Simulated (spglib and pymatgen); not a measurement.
## Ba$_{3}$Fe$_{2}$WO$_{9}$: one structure

Ba3Fe2WO9: hexagonal, a = 5.8601 Å, b = 5.8601 Å, c = 14.3842 Å, α = 90.00°, β = 90.00°, γ = 120.00°.

**Question.** Give the spacings of the planes (-2 1 1) and (322) and the angle between them.

**Answer.** d(-2 1 1) = 2.871 Å, d(322) = 1.149 Å, angle between normals 123.0°; both lie in the zone [0 1 -1].

**Question.** Give the spacings of the planes (032) and (111) and the angle between them.

**Answer.** d(032) = 1.647 Å, d(111) = 2.871 Å, angle between normals 29.3°; both lie in the zone [1 2 -3].

**Question.** Give the spacings of the planes (-1 2 3) and (101) and the angle between them.

**Answer.** d(-1 2 3) = 2.500 Å, d(101) = 4.786 Å, angle between normals 80.0°; both lie in the zone [1 2 -1].

Structure: Materials Project mp-1228376, relaxed with DFT. (spglib and pymatgen; tolerance 0.01 Å.)
